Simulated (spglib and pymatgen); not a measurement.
Film: PrMg3, Fm-3m (No. 225), a = b = c = 7.4152 Å, α = β = γ = 90.00°.

Substrate: MgO, Fm-3m (No. 225), a = b = c = 4.1940 Å, α = β = γ = 90.00°; face (111).

Task: Find a small coincidence cell for low-index faces of PrMg3 on MgO (111), and its misfit.

Result: Several could match; the one computed here: lattice matching after Zur and McGill, cells up to 250 Å², about 3 % in length and 1 % in angle, strain as put on the film; geometry alone, chemistry at the interface ignored.

| film face | film meshes | substrate meshes | area (Å²) | side 1 (Å) | side 2 (Å) | angle (°) | strain 1 (%) | strain 2 (%) |
|---|---|---|---|---|---|---|---|---|
| (001) | 4 | 14 | 106.6 | 5.14 | 20.76 | 90.0 | -2.0 | -1.0 |
| (110) | 2 | 10 | 76.2 | 5.14 | 14.83 | 90.0 | -2.0 | -0.0 |
| (111) | 1 | 3 | 22.8 | 5.14 | 5.14 | 60.0 | -2.0 | -2.0 |
| (211) | 3 | 26 | 198.0 | 5.14 | 38.55 | 90.0 | -2.0 | +0.1 |

MgO: The structure is the DFT-relaxed one (GGA, GGA+U or r2SCAN) of Materials Project entry mp-1265.

The structure is the DFT-relaxed one (GGA, GGA+U or r2SCAN) of Materials Project entry mp-428. Analysis: spglib and pymatgen, 0.01 Å.
